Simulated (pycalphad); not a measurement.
CALPHAD calculation (pycalphad, COST 507 light-alloy database (1999)), 1 atm. The database dates from 1999; later assessments differ in places, in temperatures and in the compounds included. Diffusion is slow at the low end, where real alloys seldom reach equilibrium.

Problem. How does the equilibrium phase assembly of Cu-4.649Al (wt.%) change on cooling from 1227 °C to 227 °C?

Solution. 
```csv
T (°C),phases above,phases below
1073.2,liquid,fcc + liquid
1070.2,fcc + liquid,fcc
```
Changes were sought between steps of 50 K, so a narrower field can be missed.
